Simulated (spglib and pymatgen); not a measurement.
**Ti(AlCl$_{4}$)$_{2}$ in C2/c**

Space group C2/c (No. 15); a = 17.8776 Å, b = 8.0524 Å, c = 11.8605 Å, α = γ = 90.00°, β = 128.78°

```
atom  site  symmetry       x       y       z
----  ----  --------  ------  ------  ------
Ti      4e         2  0.0000  0.0025  0.7500
Al      8f         1  0.0877  0.2446  0.5320
Cl      8f         1  0.1595  0.5366  0.0522
Cl      8f         1  0.4162  0.2707  0.2868
Cl      8f         1  0.0583  0.2275  0.1737
Cl      8f         1  0.1487  0.0180  0.5167
```

### Question
Decompose the zone-centre vibrations into irreducible representations and say which are IR or Raman active.

### Answer
Point group 2/m, 22 atoms in the primitive cell, 66 modes. Γ = 16Ag + 17Bg + 16Au + 17Bu. Acoustic: Au + 2Bu. IR active: 15Au + 15Bu. Raman active: 16Ag + 17Bg. Silent: none. (Labels as in phonopy's character tables, standard setting.)

The structure is the DFT-relaxed one (GGA, GGA+U or r2SCAN) of Materials Project entry mp-574112. (spglib and pymatgen; tolerance 0.01 Å.)
